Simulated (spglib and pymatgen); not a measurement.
**Ba(NiAs)2 structure problem**

Here is the system:

```xyz
5
Lattice="6.2222 -2.0666 0.0000 6.2222 2.0666 0.0000 -1.3426 0.0000 3.9276" Properties=species:S:1:pos:R:3 pbc="T T T"
Ba     0.0000     0.0000     0.0000
Ni     2.0567     0.0000     3.0586
Ni     9.0450     0.0000     0.8690
As     7.3298     0.0000     2.5056
As     3.7720     0.0000     1.4220
```

### Question
Determine the space group and list the independent atoms.

### Answer
Monoclinic, point group 2/m, Pearson symbol mS10; the primitive cell holds 5 atoms. Sites, in one of the equivalent choices of origin:

Space group C2/m (No. 12); a = 12.444 Å, b = 4.133 Å, c = 4.151 Å, α = 90.00°, β = 108.87°, γ = 90.00°

```json
[
 {"atom": "Ba", "site": "2a", "symmetry": "2/m", "x": "0.0000", "y": "0.0000", "z": "0.0000"},
 {"atom": "Ni", "site": "4i", "symmetry": "m", "x": "0.2507", "y": "0.5000", "z": "0.2213"},
 {"atom": "As", "site": "4i", "symmetry": "m", "x": "0.3422", "y": "0.0000", "z": "0.3621"}
]
```

Structure: Materials Project mp-1070400, relaxed with DFT. Analysis: spglib and pymatgen, 0.01 Å.
